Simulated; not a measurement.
**Convergence study of the plane-wave cutoff for Li2NiO2 (P3m1, 5 atoms in the cell)**

```yaml
crystal:
  lattice:
    - [3.10547, 0.00000, 0.00000]
    - [-1.55273, 2.68942, 0.00000]
    - [0.00000, 0.00000, 5.01362]
  atoms:
    - { symbol: Li, position: [0.33333, 0.66667, 0.86774] }
    - { symbol: Li, position: [0.66667, 0.33333, 0.14223] }
    - { symbol: Ni, position: [0.00000, 0.00000, 0.50000], spin: 2.0 }
    - { symbol: O, position: [0.66667, 0.33333, 0.73403] }
    - { symbol: O, position: [0.33333, 0.66667, 0.26597] }
```
(The spins are starting values, not results.)

Method: LDA (PW92), default PAW files made with PBE (plane waves).

Base settings: basis.ecutwfc = 420 eV; kpoints.mp_grid.grid = 9 9 5; hamiltonian.xc = lda; hamiltonian.pseudopotentials = {kind: paw} (the program's default PAW files); magnetization.spin_polarized = true; scf.occupations.method = fermi_dirac; scf.occupations.width = 0.02 eV.

The second cell is the first with its lattice scaled by 0.98.

The mesh stays at the base's, so the ladder's end is converged at best in this setting alone.

The first pressure column holds the program's estimate of the finite-basis (Pulay) stress, which hides part of the cutoff error; the other is without it.

Only quantities that move along the ladder and can be compared are tabulated.

The magnetic state is not the same in all runs (site moments differ, or a search went on to a lower state), so steps between rows are not convergence errors alone.

The count of work is k-points × plane waves × bands × iterations; it is no time. 

The starting cell comes from a database of computed structures (which also holds hypothetical and non-ambient phases and stackings), without a prior relaxation at this level. Its lattice was rescaled by up to half a per cent. One atom was moved a little off its site on purpose. With one magnetic atom in the cell only a parallel order is possible. In the base run, with a pressure of about -10 GPa the cell is away from its equilibrium volume at this level.

| basis.ecutwfc | free energy less the last step's (meV/atom) | energy of the compressed cell less the first (meV/atom) | pressure (GPa) | pressure without the Pulay estimate (GPa) | largest difference of a force vector from the last step's (eV/Å) | count of work / last |
|---|---|---|---|---|---|---|
| 145 eV | 30492.36 | 491.00 | 32.58 | -1802.37 | 3.594 | 0.057 |
| 170 eV | 13805.07 | 49.96 | -13.65 | -925.96 | 0.458 | 0.091 |
| 190 eV | 7461.94 | -50.10 | -16.88 | -560.98 | 0.420 | 0.097 |
| 210 eV | 4126.73 | -63.13 | -22.95 | -346.02 | 0.704 | 0.095 |
| 230 eV | 2305.45 | -48.04 | -19.14 | -215.41 | 0.584 | 0.10 |
| 250 eV | 1286.83 | -41.85 | -13.12 | -135.03 | 0.316 | 0.14 |
| 295 eV | 317.51 | -16.69 | -8.97 | -47.71 | 0.114 | 0.16 |
| 335 eV | 83.79 | -17.23 | -9.39 | -21.53 | 0.053 | 0.21 |
| 380 eV | 18.37 | -18.45 | -9.69 | -12.68 | 0.001 | 0.23 |
| 420 eV | 4.99 | -18.34 | -9.70 | -10.52 | 0.001 | 0.30 |
| 460 eV | 1.75 | -18.30 | -9.69 | -9.89 | 0.001 | 0.31 |
| 505 eV | 1.05 | -18.32 | -9.69 | -9.73 | 0.001 | 0.39 |
| 565 eV | 0.86 | -18.33 | -9.70 | -9.72 | 0.000 | 0.45 |
| 630 eV | 0.68 | -18.34 | -9.70 | -9.72 | 0.000 | 0.53 |
| 735 eV | 0.46 | -18.34 | -9.70 | -9.72 | 0.000 | 0.62 |
| 840 eV | 0.23 | -18.35 | -9.70 | -9.73 | 0.000 | 0.83 |
| 1010 eV | 0.00 | -18.35 | -9.70 | -9.71 | 0.000 | 1.0 |

Coarsest basis.ecutwfc that holds the energy of the compressed cell less the first within 0.2 meV/atom of the last step, with all finer ones: 380 eV, at 0.23 of the last step's count of work; the step before is off by 1.1 meV/atom.

Coarsest basis.ecutwfc that holds the forces within 0.005 eV/Å of the last step, with all finer ones: 380 eV, at 0.23 of the last step's count of work; the step before is off by 0.053 eV/Å.

Coarsest basis.ecutwfc that holds the pressure within 0.5 GPa of the last step, with all finer ones: 335 eV, at 0.21 of the last step's count of work; the step before is off by 0.73 GPa.

The energy difference between the two cells stays within 1 meV/atom of the last step's from 380 eV on, the total only from 565 eV on: much of the error is common to both cells and cancels.

At the lowest cutoff the pressure without the Pulay estimate lies 1790 GPa under the last step's, the usual sign of Pulay stress in an incomplete plane-wave basis.

Keys are those of the program.
